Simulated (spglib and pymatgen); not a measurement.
# Ba3FeS5 in Pnma

```cif
data_Ba12Fe4S20
_chemical_formula_sum 'Ba12 Fe4 S20'
_space_group_name_H-M_alt 'Pnma'
_space_group_IT_number 62
_space_group_name_Hall '-P 2ac 2n'
_cell_length_a 12.06379
_cell_length_b 9.61039
_cell_length_c 8.54632
_cell_angle_alpha 90.000
_cell_angle_beta 90.000
_cell_angle_gamma 90.000
loop_
_atom_site_label
_atom_site_type_symbol
_atom_site_symmetry_multiplicity
_atom_site_Wyckoff_symbol
_atom_site_fract_x
_atom_site_fract_y
_atom_site_fract_z
_atom_site_occupancy
Ba1 Ba 8 d 0.32214 0.01900 0.41153 1
Ba2 Ba 4 c 0.01650 0.75000 0.40483 1
Fe1 Fe 4 c 0.10002 0.25000 0.18753 1
S1 S 8 d 0.06088 0.05515 0.30593 1
S2 S 4 c 0.23735 0.25000 0.67075 1
S3 S 4 c 0.00341 0.25000 0.97364 1
S4 S 4 c 0.27830 0.25000 0.13365 1
```

Problem. Do the factor-group analysis of the Γ-point phonons.

Solution. Point group mmm, 36 atoms in the primitive cell, 108 modes. Γ = 16Ag + 11B1g + 16B2g + 11B3g + 11Au + 16B1u + 11B2u + 16B3u. Acoustic: B1u + B2u + B3u. IR active: 15B1u + 10B2u + 15B3u. Raman active: 16Ag + 11B1g + 16B2g + 11B3g. Silent: 11Au. (Labels as in phonopy's character tables, standard setting.)

Structure: Materials Project mp-630328, relaxed with DFT. By spglib and pymatgen, symprec 0.01 Å.
